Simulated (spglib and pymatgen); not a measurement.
**KRb2ScF6 in P2₁/c**

Space group P2₁/c (No. 14); a = 6.307 Å, b = 6.369 Å, c = 10.940 Å, α = γ = 90.00°, β = 125.09°

```csv
atom,site,symmetry,x,y,z
K,2d,-1,0.5000,0.0000,0.5000
Rb,4e,1,0.2433,0.4664,0.2501
Sc,2a,-1,0.0000,0.0000,0.0000
F,4e,1,0.1406,0.2434,0.4601
F,4e,1,0.7759,0.1846,0.0325
F,4e,1,0.2880,0.0227,0.2198
```

Q: Generate every atomic position in the conventional cell.

A: 20 atoms, in fractional coordinates:

```tsv
atom	x	y	z
K	0.5000	0.0000	0.5000
K	0.5000	0.5000	0.0000
Rb	0.2433	0.0336	0.7501
Rb	0.2433	0.4664	0.2501
Rb	0.7567	0.5336	0.7499
Rb	0.7567	0.9664	0.2499
Sc	0.0000	0.0000	0.0000
Sc	0.0000	0.5000	0.5000
F	0.1406	0.2434	0.4601
F	0.1406	0.2566	0.9601
F	0.8594	0.7434	0.0399
F	0.8594	0.7566	0.5399
F	0.2241	0.6846	0.4675
F	0.2241	0.8154	0.9675
F	0.7759	0.1846	0.0325
F	0.7759	0.3154	0.5325
F	0.2880	0.0227	0.2198
F	0.2880	0.4773	0.7198
F	0.7120	0.5227	0.2802
F	0.7120	0.9773	0.7802
```

Structure: Materials Project mp-6500, relaxed with DFT. (spglib and pymatgen; tolerance 0.01 Å.)
